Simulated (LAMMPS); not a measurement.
Size series of Ni (fcc), shape sphere, heated in steps.

Computed with classical MD, pair style eam/alloy, file NiAlH_jea.eam.alloy (LAMMPS).

```csv
atoms,energy above bulk (eV/atom)
177,0.671
1289,0.339
3055,0.243
```

Task: Fit a straight line, y = a + b x^(-1/3), to these rows (x is the first column, y the second) and predict the run at x = 381.

Result: Least squares gives a = -0.023015 and b = 3.901. At x = 381 the fit predicts 0.515 eV/atom. The run itself gave 0.487 eV/atom, so the fit is 5.8 % high.
